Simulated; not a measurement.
Space group P-3m1 (No. 164); a = b = 4.3779 Å, c = 7.2189 Å, α = β = 90.00°, γ = 120.00°

```
atom  site  symmetry       x       y       z
----  ----  --------  ------  ------  ------
As      2d       3m.  0.3333  0.6667  0.2218
Cd      1a      -3m.  0.0000  0.0000  0.0000
Cd      2d       3m.  0.6667  0.3333  0.3736
```

Problem. Which reflections appear in the electron diffraction pattern down [210]?

Solution. one of each Friedel pair, out to 0.97 1/Å (kinematic intensities, thin crystal, no double diffraction; above 0.5 % of the strongest):

```csv
hkl,g (1/Å),d (Å),I (%)
002,0.277,3.609,2.3
003,0.416,2.406,17
1 -2 0,0.457,2.189,100
1 -2 2,0.534,1.872,0.5
1 -2 -2,0.534,1.872,0.5
1 -2 3,0.618,1.619,9.2
1 -2 -3,0.618,1.619,9.2
005,0.693,1.444,28
1 -2 5,0.830,1.205,19
1 -2 -5,0.830,1.205,19
2 -4 0,0.914,1.094,25
007,0.970,1.031,3.6
```

The structure was relaxed: PBE, not spin-polarised, no dispersion term. The cell is a decorated prototype, which may or may not be a known phase. Worked out with spglib and pymatgen to 0.01 Å.
